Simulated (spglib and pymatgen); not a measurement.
Total pair distribution g(r) of the ideal crystal, all pairs weighted alike, broadened by a Gaussian of σ = 0.08 Å:

```tsv
r (Å)	g(r)
2.8	0.00
2.9	0.02
3.0	0.52
3.1	3.34
3.2	5.98
3.3	3.39
3.4	0.55
3.5	0.02
3.6	0.00
3.7	0.00
3.8	0.00
3.9	0.00
4.0	0.00
4.1	0.00
4.2	0.04
4.3	0.47
4.4	2.42
4.5	5.41
4.6	5.37
4.7	2.52
4.8	0.74
4.9	0.08
5.0	0.00
5.1	0.00
5.2	0.00
5.3	0.01
5.4	0.20
5.5	1.22
5.6	1.89
5.7	0.97
5.8	0.22
5.9	0.09
6.0	0.74
```

Task: To which candidate does the pair distribution belong?
A. BaCa2I6, P-31m (No. 162), a = b = 8.0378 Å, c = 7.6408 Å, α = β = 90.00°, γ = 120.00°
B. CaInI3, Cmcm (No. 63), a = 4.6186 Å, b = 15.1339 Å, c = 11.7255 Å, α = β = γ = 90.00°
C. BaCaI4, P2/m (No. 10), a = 7.3106 Å, b = 4.8224 Å, c = 8.5167 Å, α = γ = 90.00°, β = 90.53°
D. CaPbI4, P2/m (No. 10), a = 7.3146 Å, b = 4.5718 Å, c = 7.9837 Å, α = γ = 90.00°, β = 90.21°

Result: D, CaPbI4, P2/m (No. 10), a = 7.3146 Å, b = 4.5718 Å, c = 7.9837 Å, α = γ = 90.00°, β = 90.21°

Other candidates: BaCa2I6, DFT-relaxed, Materials Project mp-757074; BaCaI4, DFT-relaxed, Materials Project mp-753575; CaInI3, DFT-relaxed, Materials Project mp-1206105.

Structure: Materials Project mp-754540, relaxed with DFT. (spglib and pymatgen; tolerance 0.01 Å.)
